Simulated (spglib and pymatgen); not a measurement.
# Dy3Lu in P6₃/mmc

Space group P6₃/mmc (No. 194); a = b = 7.208 Å, c = 5.550 Å, α = β = 90.00°, γ = 120.00°

```json
[
 {"atom": "Dy", "site": "6h", "symmetry": "mm2", "x": "0.1677", "y": "0.3354", "z": "0.2500"},
 {"atom": "Lu", "site": "2d", "symmetry": "-6m2", "x": "0.6667", "y": "0.3333", "z": "0.2500"}
]
```

The cell is strained by -3 % along [010]; perpendicular directions and fractional coordinates are kept.

Problem. What space group results, and how do the sites split?

Solution. Orthorhombic, point group mmm (order 8, from 24), Pearson symbol oS16. (No energy is implied.) Sites in one of the equivalent settings:

Space group Cmcm (No. 63); a = 6.9914 Å, b = 12.4839 Å, c = 5.5500 Å, α = 90.00°, β = 90.00°, γ = 90.00°

```tsv
atom	site	symmetry	x	y	z
Dy	8g	..m	0.2516	0.0839	0.2500
Dy	4c	m2m	0.0000	0.1677	0.7500
Lu	4c	m2m	0.0000	0.3333	0.2500
```

The structure is the DFT-relaxed one (GGA, GGA+U or r2SCAN) of Materials Project entry mp-1184174. Analysis: spglib and pymatgen, 0.01 Å.
